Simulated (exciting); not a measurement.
Consider TiNF, space group I4_1md.

```xyz
6
Lattice="-1.9518 1.9518 5.0037 1.9518 -1.9518 5.0037 1.9518 1.9518 -5.0037" Properties=species:S:1:pos:R:3 pbc="T T T"
Ti    0.0000    0.0000    3.4791
Ti    1.9518    0.0000    0.9772
F     0.0000    0.0000    6.1078
F     1.9518    0.0000    3.6060
N     0.0000    1.9518    4.1733
N     0.0000    0.0000    1.6715
```

Absorber: atom 5, with nearest neighbours 1 Ti at 1.81 Å and 2 Ti at 2.07 Å (site symmetry 2mm). Method: exciting, all-electron LAPW+lo, LDA, exchange and screened direct term (singlet BSE), 3×3×5 shifted k points, 37 conduction bands, |G+q| up to 3 bohr⁻¹, full RPA screening with nempty = 64, Lorentzian half width 0.45 eV.

What does the N K spectrum look like, and is there a bound core exciton?

Bound core exciton? Yes on this mesh: the first bright state (over 5 % of the brightest) lies at -0.51 eV from the Kohn–Sham onset and at -0.57 eV from the lowest bare transition of its own mesh. Maxima (height): 0.3 eV (1.00), 2.0 eV (0.73), 7.1 eV (0.29), 10.0 eV (0.38), 12.6 eV (0.33) and 18.9 eV (0.26).

Energy from the Kohn–Sham onset, core level to the lowest empty state found on the meshes used; Im ε in relative units:

```tsv
E (eV)	Im ε
-4.0	0.02
-3.5	0.03
-3.0	0.04
-2.5	0.05
-2.0	0.07
-1.5	0.12
-1.0	0.23
-0.5	0.48
0.0	0.81
0.5	0.95
1.0	0.71
1.5	0.63
2.0	0.73
2.5	0.61
3.0	0.50
3.5	0.37
4.0	0.27
4.5	0.19
5.0	0.15
5.5	0.17
6.0	0.19
6.5	0.23
7.0	0.28
7.5	0.26
8.0	0.25
8.5	0.26
9.0	0.29
9.5	0.34
10.0	0.38
10.5	0.37
11.0	0.32
11.5	0.26
12.0	0.26
12.5	0.32
13.0	0.29
13.5	0.26
14.0	0.24
14.5	0.19
15.0	0.15
15.5	0.12
16.0	0.10
16.5	0.10
17.0	0.12
17.5	0.14
18.0	0.17
18.5	0.24
19.0	0.25
19.5	0.22
20.0	0.17
20.5	0.16
21.0	0.15
21.5	0.16
22.0	0.14
22.5	0.10
23.0	0.10
23.5	0.10
```

With 45 k points the binding energies are rough, and fine structure above the first lines is partly noise of the mesh. Exchange and the short-range direct term aren't converged in the kernel cutoff. The zero comes from the unshifted 3×3×5 ground-state mesh; it is exact only where the band minimum lies on that mesh. The structure is a Materials Project entry, computed there, and may be a hypothetical form.

Measured cost of this study's runs, whether or not they are used above (exciting, LDA, LAPW, TiNF, 6 atoms, k-mesh 3×3×5), all on 4 MPI ranks of Arm Neoverse V1, shared host:

| run | empty bands | runs | wall time |
| --- | --- | --- | --- |
| SCF | – | 2 | 4.9 to 5.2 min each |
| core-level BSE | 37 | 1 | 38 min |

Each time is that of one step. Some steps read the files of earlier runs, which need not all be listed here.

[Banner, clock and machine lines of the logs are left out without a mark of their own.]

[Logs are printed without paths, hosts, clocks, repeated set-up lines and the standing remarks that a program may print on its own settings, such as how far it seeks lower states.]

[Hosts, paths, dates, database ids (printed as entryN), source tags and the programs' standing remarks are cut or masked in the printed files.]
